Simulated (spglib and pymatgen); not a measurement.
The cell below is in an arbitrary setting: basis, origin, orientation and order of atoms are not standard.

```xyz
32
Lattice="-1.3955 -8.8269 -1.6746 -6.1551 -4.5730 2.2624 -3.8879 -2.8587 -6.3740" Properties=species:S:1:pos:R:3 pbc="T T T"
O     -4.5101    -6.5023    -6.3299
O     -6.8643    -6.3647    -4.1034
O     -6.8045   -10.3295     0.3845
O     -5.0081    -3.9192    -0.0666
O     -8.6465    -8.6405    -4.1174
O     -4.7472    -5.9097    -2.0443
O     -2.7642    -3.8810    -2.2891
O     -8.4816   -12.9238    -3.7427
O     -4.2615   -10.5975    -6.2265
O     -6.6003    -8.7847    -6.2503
O     -4.4832    -8.3297    -4.1913
O     -8.8562   -10.6269    -1.9149
O     -6.8102    -6.0792    -0.0428
O     -6.6229   -10.5982    -3.9995
O     -6.8374    -8.1921    -1.9647
O     -4.6954    -7.9547     0.3684
O     -2.4515    -7.9166    -1.8541
O     -4.7246    -4.0962    -4.2951
Sr    -4.4276   -10.3313    -1.7976
V    -10.3511   -15.2697    -6.0774
V     -6.8073    -8.2043     0.1709
V     -2.6592    -5.9040    -2.0200
V     -4.4543    -8.5183    -6.2124
V     -6.5371    -8.4862    -4.0337
V     -8.6447   -10.7809    -3.9865
V     -4.8104    -6.2082    -4.2610
V     -4.8004    -5.9317     0.0994
V     -4.8707    -3.8006    -2.1729
V     -8.8580    -8.4865    -2.0457
V     -6.4769   -10.8938    -6.1218
V     -6.8932    -6.1761    -2.0823
V     -8.5470   -12.8245    -1.6294
```

### Question
Determine the space group and list the independent atoms.

### Answer
Trigonal, point group -3, Pearson symbol hR32; the primitive cell holds 32 atoms. Sites, in one of the equivalent choices of origin:

Space group R-3, hexagonal axes (No. 148); a = 13.1529 Å, b = 13.1529 Å, c = 7.4999 Å, α = 90.00°, β = 90.00°, γ = 120.00°

| atom | site | symmetry | x | y | z |
|---|---|---|---|---|---|
| Sr | 3a | -3. | 0.0000 | 0.0000 | 0.0000 |
| V | 3b | -3. | 0.0000 | 0.0000 | 0.5000 |
| V | 18f | 1 | 0.2746 | 0.0409 | 0.1615 |
| V | 18f | 1 | 0.0691 | 0.5060 | 0.1637 |
| O | 18f | 1 | 0.1494 | 0.0227 | 0.3540 |
| O | 18f | 1 | 0.1103 | 0.2722 | 0.0115 |
| O | 18f | 1 | 0.0413 | 0.6277 | 0.0108 |

Structure: Materials Project mp-510250, relaxed with DFT. Worked out with spglib and pymatgen to 0.01 Å.
